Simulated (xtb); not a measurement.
C$_{3}$H$_{7}$O (SMILES [CH2]CCO), doublet, from a rough starting geometry; xtb with GFN2-xTB.

xtb was given this input:
```
$ xtb mol.xyz --gfn 2 --uhf 1 --opt vtight --json

# file mol.xyz
11

C      1.61154796    -0.15414008    -0.09713322
C      0.29762491     0.46467508    -0.02712651
C     -0.85055043    -0.50104349     0.19690600
O     -2.05612832     0.14029695     0.32447908
H      1.76826663    -1.22548271     0.02510207
H      2.53881982     0.41664398    -0.27097948
H      0.31402755     1.25652543     0.81120126
H      0.09938158     0.99742650    -0.97408065
H     -0.85885355    -1.17648422    -0.66531770
H     -0.62128448    -1.01805614     1.14162648
H     -2.24472045     0.69677148    -0.40712767
```

**Question.** Predict the main parts of the log of this xtb run.

**Answer.** 
```
   ID    Z sym.   atoms
    1    6 C      1-3
    2    8 O      4
    3    1 H      5-11

           -------------------------------------------------
          |                Calculation Setup                |
           -------------------------------------------------

           -------------------------------------------------
          |                 G F N 2 - x T B                 |
           -------------------------------------------------

          ...................................................
          :                      SETUP                      :
          :.................................................:
          :  # basis functions                  23          :
          :  # atomic orbitals                  23          :
          :  # shells                           15          :
          :  # electrons                        25          :
          :  max. iterations                   250          :
          :  Hamiltonian                  GFN2-xTB          :
          :  restarted?                      false          :
          :  GBSA solvation                  false          :
          :  PC potential                    false          :
          :  electronic temp.          300.0000000     K    :
          :  accuracy                    1.0000000          :
          :  -> integral cutoff          0.2500000E+02      :
          :  -> integral neglect         0.1000000E-07      :
          :  -> SCF convergence          0.1000000E-05 Eh   :
          :  -> wf. convergence          0.1000000E-03 e    :
          :  Broyden damping             0.4000000          :
          :  net charge                          0          :
          :  unpaired electrons                  1          :
          ...................................................

 iter      E             dE          RMSdq      gap      omega  full diag
   1    -14.0844101 -0.140844E+02  0.409E+00   10.32       0.0  T
   2    -14.1063730 -0.219629E-01  0.234E+00   10.34       1.0  T
   3    -14.1069166 -0.543597E-03  0.758E-01   10.36       1.0  T
   4    -14.1070779 -0.161238E-03  0.115E-01   10.23       1.0  T
   5    -14.1070883 -0.104404E-04  0.621E-02   10.25       1.0  T
   6    -14.1070894 -0.107786E-05  0.895E-03   10.25       3.4  T
   7    -14.1070894 -0.477489E-07  0.296E-03   10.25      10.2  T
   8    -14.1070894 -0.173285E-07  0.884E-04   10.25      34.1  T
   9    -14.1070894 -0.461453E-09  0.188E-04   10.25     160.2  T

   *** convergence criteria satisfied after 9 iterations ***

         :::::::::::::::::::::::::::::::::::::::::::::::::::::
         ::                     SUMMARY                     ::
         :::::::::::::::::::::::::::::::::::::::::::::::::::::
         :: total energy             -13.950859973383 Eh    ::
         :: gradient norm              0.075696125581 Eh/a0 ::
         :: HOMO-LUMO gap             10.248112450644 eV    ::
         ::.................................................::
         :: SCC energy               -14.107088032748 Eh    ::
         :: -> isotropic ES            0.025419446854 Eh    ::
         :: -> anisotropic ES          0.003270292240 Eh    ::
         :: -> anisotropic XC          0.004839573665 Eh    ::
         :: -> dispersion             -0.004406310613 Eh    ::
         :: repulsion energy           0.156228059365 Eh    ::
         :: add. restraining           0.000000000000 Eh    ::
         :: total charge               0.000000000000 e     ::
         :::::::::::::::::::::::::::::::::::::::::::::::::::::

      -----------------------------------------------------------
     |                   =====================                   |
     |                        A N C O P T                        |
     |                   =====================                   |
     |               Approximate Normal Coordinate               |
     |                Rational Function Optimizer                |
[...]
 * total energy  :   -13.9578088 Eh     change       -0.1214006E-05 Eh
 * total energy  :   -13.9578098 Eh     change       -0.9459976E-06 Eh
 * total energy  :   -13.9578105 Eh     change       -0.7129783E-06 Eh
 * total energy  :   -13.9578111 Eh     change       -0.5484337E-06 Eh
 * total energy  :   -13.9578115 Eh     change       -0.4403863E-06 Eh
 * total energy  :   -13.9578119 Eh     change       -0.3737272E-06 Eh
 * total energy  :   -13.9578122 Eh     change       -0.3206098E-06 Eh
 * total energy  :   -13.9578125 Eh     change       -0.2631556E-06 Eh
 * total energy  :   -13.9578127 Eh     change       -0.2132134E-06 Eh
 * total energy  :   -13.9578128 Eh     change       -0.1640493E-06 Eh
 * total energy  :   -13.9578130 Eh     change       -0.1286516E-06 Eh
 * total energy  :   -13.9578131 Eh     change       -0.9784423E-07 Eh
   *** GEOMETRY OPTIMIZATION CONVERGED AFTER 62 ITERATIONS ***
         :: total energy             -13.957813056598 Eh    ::
[...]
        10        2.0000           -0.4594403             -12.5020
        11        2.0000           -0.4353843             -11.8474
        12        2.0000           -0.4203729             -11.4389
        13        1.0000           -0.3149522              -8.5703 (HOMO)
        14                          0.0588503               1.6014 (LUMO)
        15                          0.0911303               2.4798
        16                          0.1239858               3.3738
        17                          0.1408942               3.8339
        18                          0.1587053               4.3186
        19                          0.1739684               4.7339
        20                          0.1996922               5.4339
        21                          0.2474225               6.7327
        22                          0.2936759               7.9913
        23                          0.3623474               9.8600
      -------------------------------------------------------------
                  HL-Gap            0.3738024 Eh           10.1717 eV
             Fermi-level           -0.2478567 Eh           -6.7445 eV

     #   Z          covCN         q      C6AA      α(0)
     1   6 C        2.835    -0.117    30.962     9.118
     2   6 C        3.798    -0.060    21.649     6.625
     3   6 C        3.674     0.084    19.408     6.313
     4   8 O        1.656    -0.432    21.470     6.255
     5   1 H        0.926     0.036     2.507     2.476
     6   1 H        0.926     0.035     2.521     2.483
     7   1 H        0.924     0.055     2.256     2.349
     8   1 H        0.924     0.037     2.489     2.467
     9   1 H        0.923     0.020     2.732     2.585
    10   1 H        0.924     0.052     2.292     2.367
    11   1 H        0.805     0.289     0.754     1.364

 Mol. C6AA /au·bohr⁶  :        868.169586
 Mol. C8AA /au·bohr⁸  :      18192.637966
 Mol. α(0) /au        :         44.402549

Wiberg/Mayer (AO) data.
largest (>0.10) Wiberg bond orders for each atom

 ---------------------------------------------------------------------------
     #   Z sym  total        # sym  WBO       # sym  WBO       # sym  WBO
 ---------------------------------------------------------------------------
     1   6 C    3.208 --     2 C    1.112     6 H    0.986     5 H    0.986
     2   6 C    3.996 --     1 C    1.112     8 H    0.969     7 H    0.960
                             3 C    0.927
     3   6 C    3.950 --     4 O    1.009    10 H    0.974     9 H    0.971
                             2 C    0.927
     4   8 O    1.985 --     3 C    1.009    11 H    0.901
     5   1 H    0.999 --     1 C    0.986
     6   1 H    0.999 --     1 C    0.986
     7   1 H    0.997 --     2 C    0.960
     8   1 H    0.999 --     2 C    0.969
     9   1 H    1.000 --     3 C    0.971
    10   1 H    0.997 --     3 C    0.974
    11   1 H    0.916 --     4 O    0.901
 ---------------------------------------------------------------------------

Topologies differ in total number of bonds
Writing topology from bond orders to xtbtopo.mol

molecular dipole:
                 x           y           z       tot (Debye)
 q only:        0.148       0.188      -0.352
   full:        0.191       0.229      -0.550       1.591
molecular quadrupole (traceless):
                xx          xy          yy          xz          yz          zz
 q only:       -2.169      -1.725       1.582       2.745      -0.658       0.587
  q+dip:       -4.394      -2.558       1.809       4.089      -1.140       2.584
   full:       -3.815      -2.515       2.054       4.033      -1.114       1.762

optimized geometry written to: xtbopt.xyz

           -------------------------------------------------
          | TOTAL ENERGY              -13.957813056598 Eh   |
          | GRADIENT NORM               0.000019694315 Eh/α |
          | HOMO-LUMO GAP              10.171681244532 eV   |
           -------------------------------------------------
```
